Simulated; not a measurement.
Defect migration in Cs2ZrF6 (P-3m1): interstitial H, charge state +1. All values below come from PBE, PAW (plane waves to 420 eV).

Settings: 72 host sites, the relaxed PBE lattice, the Γ point alone, smearing 0.01 eV, spin-restricted, no image-charge correction. Static, classical nuclei. Spin-orbit coupling is left out. The charge state is imposed; whether it is stable for some Fermi level was not computed. Sites that were not tried may lie lower.

One image of a converged migration path:

```
CELL_PARAMETERS angstrom
     13.03167     0.00000     0.00000
     -6.51583    11.28575     0.00000
      0.00000     0.00000    10.33308
ATOMIC_POSITIONS crystal
  Cs 0.34321 0.17146 0.16080
  Cs 0.34480 0.17050 0.65566
  Cs 0.33435 0.66735 0.14921
  Cs 0.33443 0.66761 0.65117
  Cs 0.82978 0.17109 0.16148
  Cs 0.82562 0.17244 0.65317
  Cs 0.82841 0.65515 0.15154
  Cs 0.82781 0.65424 0.66476
  Cs 0.17193 0.34268 0.34157
  Cs 0.17808 0.35296 0.85873
  Cs 0.17383 0.82585 0.34167
  Cs 0.17014 0.83103 0.84350
  Cs 0.66818 0.33519 0.35328
  Cs 0.66576 0.33079 0.85432
  Cs 0.65382 0.82575 0.34138
  Cs 0.66245 0.83042 0.84384
  Zr 0.00474 0.99874 0.00226
  Zr 0.99338 0.98458 0.48641
  Zr 0.00000 0.50002 0.00220
  Zr 0.00114 0.49990 0.50281
  Zr 0.50061 0.99931 0.00056
  Zr 0.50044 0.99932 0.50007
  Zr 0.50166 0.50014 0.00271
  Zr 0.49986 0.49941 0.50323
  F  0.42499 0.07438 0.39226
  F  0.42554 0.07483 0.89284
  F  0.42542 0.57488 0.39388
  F  0.42752 0.57624 0.89389
  F  0.93948 0.09309 0.41593
  F  0.94452 0.06832 0.85282
  F  0.92698 0.57723 0.39648
  F  0.92297 0.57238 0.89320
  F  0.07792 0.42774 0.11076
  F  0.07474 0.42162 0.60894
  F  0.09104 0.94078 0.11117
  F  0.06427 0.90834 0.59434
  F  0.57544 0.42446 0.11225
  F  0.57479 0.42407 0.61199
  F  0.57485 0.92349 0.10912
  F  0.57618 0.92461 0.60788
  F  0.42829 0.35097 0.39219
  F  0.42439 0.34935 0.89568
  F  0.42575 0.84940 0.39089
  F  0.42635 0.85003 0.89073
  F  0.92411 0.35077 0.39264
  F  0.92691 0.34879 0.89551
  F  0.93098 0.86021 0.35459
  F  0.92173 0.84088 0.91011
  F  0.07729 0.15619 0.09479
  F  0.06078 0.11975 0.65756
  F  0.07378 0.65082 0.10959
  F  0.07750 0.64845 0.61313
  F  0.57531 0.14922 0.10982
  F  0.57555 0.14927 0.60938
  F  0.57822 0.65096 0.11008
  F  0.57170 0.64779 0.61406
  F  0.15539 0.09379 0.41571
  F  0.14149 0.06564 0.87482
  F  0.15083 0.57514 0.39325
  F  0.15043 0.57626 0.89376
  F  0.65100 0.07504 0.39209
  F  0.65182 0.07507 0.89319
  F  0.65155 0.57758 0.39705
  F  0.65130 0.57273 0.89403
  F  0.35102 0.42742 0.11057
  F  0.34779 0.42069 0.60896
  F  0.35043 0.92306 0.10885
  F  0.35051 0.92395 0.60845
  F  0.85037 0.42435 0.11153
  F  0.85096 0.42437 0.61191
  F  0.85357 0.94541 0.10191
  F  0.84631 0.90832 0.59484
  H  0.02258 0.09028 0.74578
```
Cell charge +1.

Problem. Which atoms (counted from 1) feel the largest forces?

Solution. 
```tsv
atom	element	Fx	Fy	Fz (eV/Å)
73	H	-0.48	0.01	0.03
30	F	0.18	0.03	-0.19
58	F	0.18	-0.02	0.15
17	Zr	0.09	0.02	0.02
71	F	0.00	0.04	-0.08
35	F	0.00	-0.04	0.07
50	F	0.02	-0.05	0.00
18	Zr	0.02	0.03	0.03
```
